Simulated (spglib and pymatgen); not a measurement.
Space group P6/mmm (No. 191); a = 3.0971 Å, b = 3.0971 Å, c = 6.7945 Å, α = 90.00°, β = 90.00°, γ = 120.00°

```tsv
atom	site	symmetry	x	y	z
Zr	1b	6/mmm	0.0000	0.0000	0.5000
Ti	1a	6/mmm	0.0000	0.0000	0.0000
B	4h	3m.	0.3333	0.6667	0.2336
```

Problem. What layers does a cut along (110) meet, and what is the surface unit cell?

Solution. Surface mesh 5.364 Å × 6.795 Å, angle 90.0°, area 36.45 Å². The stacking repeats (up to a lateral shift) every 1.549 Å. Layers (atoms within 0.1 Å grouped), per mesh:

| layer | height (Å) | atoms | gap to next (Å) |
|---|---|---|---|
| 1 | 0.00 | Ti Zr B4 | 1.55 |

The structure is the DFT-relaxed one (GGA, GGA+U or r2SCAN) of Materials Project entry mp-1215178. Worked out with spglib and pymatgen to 0.01 Å.
